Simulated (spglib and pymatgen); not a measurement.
Space group Fm-3m (No. 225); a = b = c = 9.411 Å, α = β = γ = 90.00°

| atom | site | symmetry | x | y | z |
|---|---|---|---|---|---|
| K | 4b | m-3m | 0.5000 | 0.5000 | 0.5000 |
| Cs | 8c | -43m | 0.2500 | 0.2500 | 0.2500 |
| As | 4a | m-3m | 0.0000 | 0.0000 | 0.0000 |
| F | 24e | 4m.m | 0.0000 | 0.0000 | 0.2215 |

Problem. What layers does a cut along (001) meet, and what is the surface unit cell?

Solution. Surface mesh 6.655 Å × 6.655 Å, angle 90.0°, area 44.28 Å². The stacking repeats (up to a lateral shift) every 4.706 Å. Layers (atoms within 0.1 Å grouped), per mesh:

```csv
layer,height (Å),atoms,formal charge,gap to next (Å)
1,0.00,As F4 K,0,2.08
2,2.08,F,-1,0.27
3,2.35,Cs2,+2,0.27
4,2.62,F,-1,2.08
```

With formal charges Cs +1, K +1, As +3, F -1: the layers are charged, but a repeat unit that starts at layer 1 has no dipole, Tasker type II (non-polar for that cut).

Coordinates from mp-1113137 of the Materials Project (computed, not measured). By spglib and pymatgen, symprec 0.01 Å.
